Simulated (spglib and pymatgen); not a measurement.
Space group P-1 (No. 2); a = 7.013 Å, b = 7.066 Å, c = 8.834 Å, α = 90.34°, β = 111.23°, γ = 114.18°

```tsv
atom	site	symmetry	x	y	z
Tl	2i	1	0.7388	0.3248	0.1052
Tl	2i	1	0.1206	0.9457	0.3304
Ge	2i	1	0.4311	0.5476	0.3145
Se	2i	1	0.2427	0.2814	0.0851
Se	2i	1	0.4889	0.1115	0.7362
Se	2i	1	0.2251	0.4588	0.4922
```

Generate every atomic position in the conventional cell.

12 atoms, in fractional coordinates:

```csv
atom,x,y,z
Tl,0.2612,0.6752,0.8948
Tl,0.7388,0.3248,0.1052
Tl,0.1206,0.9457,0.3304
Tl,0.8794,0.0543,0.6696
Ge,0.4311,0.5476,0.3145
Ge,0.5689,0.4524,0.6855
Se,0.2427,0.2814,0.0851
Se,0.7573,0.7186,0.9149
Se,0.4889,0.1115,0.7362
Se,0.5111,0.8885,0.2638
Se,0.2251,0.4588,0.4922
Se,0.7749,0.5412,0.5078
```

Structure: Materials Project mp-14242, relaxed with DFT. By spglib and pymatgen, symprec 0.01 Å.
